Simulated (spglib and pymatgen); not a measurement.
# Zr3Si: one structure

Space group P4₂/n, origin choice 1 (No. 86); a = b = 11.0250 Å, c = 5.4439 Å, α = β = γ = 90.00°

| atom | site | symmetry | x | y | z |
|---|---|---|---|---|---|
| Zr | 8g | 1 | 0.6082 | 0.0823 | 0.0336 |
| Zr | 8g | 1 | 0.1382 | 0.0275 | 0.7779 |
| Zr | 8g | 1 | 0.3207 | 0.2162 | 0.0097 |
| Si | 8g | 1 | 0.2052 | 0.0423 | 0.2878 |

**Question.** Which lines does a powder of this crystal give with neutron radiation (λ = 1.5401 Å)?

**Answer.** Simulated powder pattern, neutron, λ = 1.5401 Å (kinematic, ideal powder, no thermal factors, coherent scattering alone; the 30 strongest lines at most, above 1 %, up to 2θ = 90°):

| 2θ (°) | d (Å) | I/Imax (%) | hkl |
|---|---|---|---|
| 30.41 | 2.936 | 23 | (311)+(131) |
| 33.58 | 2.666 | 100 | (231)+(321) |
| 34.47 | 2.599 | 43 | (330) |
| 34.87 | 2.570 | 67 | (112) |
| 36.40 | 2.465 | 54 | (240)+(420) |
| 36.50 | 2.459 | 17 | (401) |
| 36.78 | 2.441 | 19 | (202) |
| 37.43 | 2.400 | 95 | (411)+(141) |
| 40.11 | 2.246 | 17 | (421)+(241) |
| 40.37 | 2.232 | 35 | (222) |
| 41.73 | 2.162 | 35 | (510)+(150) |
| 42.07 | 2.146 | 43 | (132)+(312) |
| 45.06 | 2.009 | 18 | (151)+(511) |
| 53.20 | 1.720 | 27 | (611)+(161) |
| 59.14 | 1.561 | 33 | (233)+(323) |
| 59.19 | 1.559 | 27 | (550)+(170) |
| 59.46 | 1.553 | 33 | (352)+(532) |
| 61.71 | 1.502 | 27 | (413)+(143) |
| 61.83 | 1.499 | 19 | (551)+(711) |
| 63.28 | 1.468 | 19 | (622)+(262) |
| 63.60 | 1.461 | 18 | (423)+(243) |
| 68.92 | 1.361 | 20 | (004) |
| 69.38 | 1.353 | 49 | (172)+(552) |
| 70.33 | 1.337 | 19 | (820)+(280) |
| 70.57 | 1.333 | 35 | (642)+(462) |
| 72.75 | 1.298 | 16 | (281)+(821) |
| 80.53 | 1.191 | 17 | (244) |
| 80.69 | 1.189 | 17 | (703) |
| 82.49 | 1.168 | 20 | (921)+(291) |
| 85.76 | 1.132 | 19 | (373)+(733) |

Structure: Materials Project mp-1200912, relaxed with DFT. Analysis: spglib and pymatgen, 0.01 Å.
